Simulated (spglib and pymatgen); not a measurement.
Space group Fm-3m (No. 225); a = 10.1631 Å, b = 10.1631 Å, c = 10.1631 Å, α = 90.00°, β = 90.00°, γ = 90.00°

```
atom  site  symmetry       x       y       z
----  ----  --------  ------  ------  ------
Rb      8c      -43m  0.2500  0.2500  0.2500
Sc      4a      m-3m  0.0000  0.0000  0.0000
Cu      4b      m-3m  0.5000  0.5000  0.5000
Cl     24e      4m.m  0.0000  0.0000  0.2474
```

Task: What layers does a cut along (001) meet, and what is the surface unit cell?

Result: Surface mesh 7.186 Å × 7.186 Å, angle 90.0°, area 51.64 Å². The stacking repeats (up to a lateral shift) every 5.082 Å. Layers (atoms within 0.1 Å grouped), per mesh:

```tsv
layer	height (Å)	atoms	gap to next (Å)
1	0.03	Cl2 Rb2	2.54
2	2.57	Cl4 Cu Sc	2.54
```

Coordinates from mp-1113560 of the Materials Project (computed, not measured). Worked out with spglib and pymatgen to 0.01 Å.
